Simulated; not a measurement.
Run on Cs₅Nb₂S₄Cl₉ (Immm, 20 atoms in the cell): relaxation of cell and atoms.

Method of the run: PBEsol-D3BJ, default PAW files made with PBE (plane waves).

```yaml
crystal:
  lattice:
    - [-3.65866, 5.23505, 8.24614]
    - [3.65866, -5.23505, 8.24614]
    - [3.65866, 5.23505, -8.24614]
  atoms:
    - { symbol: Cs, position: [0.44291, 0.66402, 0.77889] }
    - { symbol: Cs, position: [0.55709, 0.33598, 0.22111] }
    - { symbol: Cs, position: [0.88513, 0.66402, 0.22111] }
    - { symbol: Cs, position: [0.11487, 0.33598, 0.77889] }
    - { symbol: Cs, position: [0.50000, 0.00000, 0.50000] }
    - { symbol: Nb, position: [0.08866, 0.08866, 0.00000] }
    - { symbol: Nb, position: [0.91134, 0.91134, 0.00000] }
    - { symbol: S, position: [0.09555, 0.75607, 0.85162] }
    - { symbol: S, position: [0.90445, 0.24393, 0.14838] }
    - { symbol: S, position: [0.90445, 0.75607, 0.66052] }
    - { symbol: S, position: [0.09555, 0.24393, 0.33948] }
    - { symbol: Cl, position: [0.20195, 0.96490, 0.76295] }
    - { symbol: Cl, position: [0.79805, 0.03510, 0.23705] }
    - { symbol: Cl, position: [0.20195, 0.43900, 0.23705] }
    - { symbol: Cl, position: [0.79805, 0.56100, 0.76295] }
    - { symbol: Cl, position: [0.62707, 0.87127, 0.75580] }
    - { symbol: Cl, position: [0.37293, 0.12873, 0.24420] }
    - { symbol: Cl, position: [0.11547, 0.87127, 0.24420] }
    - { symbol: Cl, position: [0.88453, 0.12873, 0.75580] }
    - { symbol: Cl, position: [0.50000, 0.50000, 0.00000] }
```

Reference input (self-consistent single point, DFT, PBEsol, plane waves, default PAW files made with PBE): kpoints.mp_grid.grid = 4 4 4; hamiltonian.xc = pbesol; hamiltonian.pseudopotentials = {kind: paw} (the program's default PAW files); scf.occupations.method = gaussian; scf.occupations.width = 0.0015 Ry. This run's input differs from it in these lines:

```diff
@@ -30,2 +30,3 @@
   xc: pbesol
+  dispersion: d3bj
   pseudopotentials: { kind: paw }
@@ -33,2 +34,4 @@
   occupations: { method: gaussian, width: 0.0015 Ry }
+relax:
+  cell: {}
 output:
```

Output, abridged:

```
   [... SCF lines of the steps left out ...]
relax step   1: F+E_penalty+E_count = -50042.24380139 eV  Δ(F+E_penalty+E_count) = +0.000e0 eV  max|allowed force component| = 3.441e-1 eV/Å  Δτ_max = 0.0000 Å  P = -2.436 GPa  Ω = 631.761 Å³  (8 SCF iters, dr2 threshold 1.00e-7 eV, accepted)
relax step   2: F+E_penalty+E_count = -50042.63074614 eV  Δ(F+E_penalty+E_count) = -3.869e-1 eV  max|allowed force component| = 4.571e-1 eV/Å  Δτ_max = 0.0385 Å  P = -0.438 GPa  Ω = 590.029 Å³  energy of the carried Pulay correction = +7.065e-4 eV  [...]
   [... lines left out ...]
relax step   5: F+E_penalty+E_count = -50042.75362553 eV  Δ(F+E_penalty+E_count) = -1.526e-3 eV  max|allowed force component| = 8.595e-3 eV/Å  Δτ_max = 0.0082 Å  P = -0.035 GPa  Ω = 560.366 Å³  energy of the carried Pulay correction = +1.239e-3 eV  [...]
relax step   6: F+E_penalty+E_count = -50042.75247010 eV  Δ(F+E_penalty+E_count) = +1.155e-3 eV  max|allowed force component| = 8.492e-3 eV/Å  Δτ_max = 0.0000 Å  P = -0.034 GPa  Ω = 560.366 Å³  stress off target by 3.96e-2 GPa  SCF on the basis [...]
basis re-selected at this cell: Δ(F+E_penalty+E_count) = +1.155e-3 eV, ΔP = +0.001 GPa vs the last step
the relaxation is at rest under the 8 symmetry operations that the run kept from its start: a minimum is not shown …
Free energy (F): -50042.752470 eV
Internal energy: -50042.752470 eV  (E = F + TS)
E sigma→0 (E₀):  -50042.752470 eV
Fermi energy:    6.360177 eV
--- Forces (eV/Å), atoms counted from 1 ---
  atom   1  Cs     0.00000000    -0.00008099    -0.00390749
  atom   2  Cs    -0.00000000     0.00008099     0.00390749
   [... lines left out ...]
  cell:  # Å, volume = 560.3660 Å³
   [... lines left out ...]
    - { symbol: Cl, position: [0.3783033765422486, 0.1303121871009933, 0.2479911894412553] }
    - { symbol: Cl, position: [0.11767900234026196, 0.8696878128990067, 0.24799118944125526] }
    - { symbol: Cl, position: [0.882320997659738, 0.13031218710099335, 0.7520088105587447] }
    - { symbol: Cl, position: [0.5000000000000001, 0.5000000000000001, -3.4039328788295017e-18] }
```

The run converged. 

Summary of the result:
| Quantity | Result |
|---|---|
| Free energy E − TS (on the zero of these files) | -50042.7525 eV |
| Top of the valence band (on the code's own zero) | 5.61 eV |
| Gap on the k-point mesh | 1.50 eV |
| Pressure | -0.03 GPa |
| Largest force (vector length) | 0.009 eV/Å |
| Dispersion energy | -4.790 eV |
| Final cell | a = 10.0510 Å, b = 10.0510 Å, c = 10.0510 Å, α = 139.42°, β = 119.69°, γ = 75.24° |
| Final volume per atom | 28.02 Å³ |
| Relaxation steps | 6 |

The starting cell comes from a database of computed structures (which also holds hypothetical and non-ambient phases and stackings), without a prior relaxation at this level. The relaxation keeps the symmetry of its start, so its end need not be a minimum. The program's pressure includes its estimate of the finite-basis (Pulay) stress.

Cost on one core of a shared machine: roughly 10 min.

Keys are those of the program.
